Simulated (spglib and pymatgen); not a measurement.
Space group C2/c (No. 15); a = 11.624 Å, b = 4.474 Å, c = 4.997 Å, α = γ = 90.00°, β = 97.42°

```
atom  site  symmetry       x       y       z
----  ----  --------  ------  ------  ------
Mn      8f         1  0.2164  0.4097  0.3065
Mn      4e         2  0.0000  0.4306  0.2500
Mn      8f         1  0.3995  0.4113  0.0808
C       8f         1  0.1132  0.6831  0.0786
```

Question: Do the factor-group analysis of the Γ-point phonons.

Answer: Point group 2/m, 14 atoms in the primitive cell, 42 modes. Γ = 10Ag + 11Bg + 10Au + 11Bu. Acoustic: Au + 2Bu. IR active: 9Au + 9Bu. Raman active: 10Ag + 11Bg. Silent: none. (Labels as in phonopy's character tables, standard setting.)

Structure: Materials Project mp-22749, relaxed with DFT. (spglib and pymatgen; tolerance 0.01 Å.)
